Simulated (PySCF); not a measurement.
Gas-phase reaction: 2 H₂O + F₂ = H₂O₂ + 2 HF

Method: PySCF energies plus ideal-gas RRHO corrections (1 bar). The comparison is the NASA 1993 polynomial table, which mixes measured and estimated data. † marks an energy on the PBE0/def2-TZVP geometry and frequencies. All species are closed-shell singlets.

ωB97M-V/def2-TZVP† gives ΔH°(298 K) = -194.9 kJ.

Problem. What does LDA/def2-TZVP† give, and where does the table lie?

Solution. LDA/def2-TZVP†: -199.3 kJ. Table: -197.8 kJ.
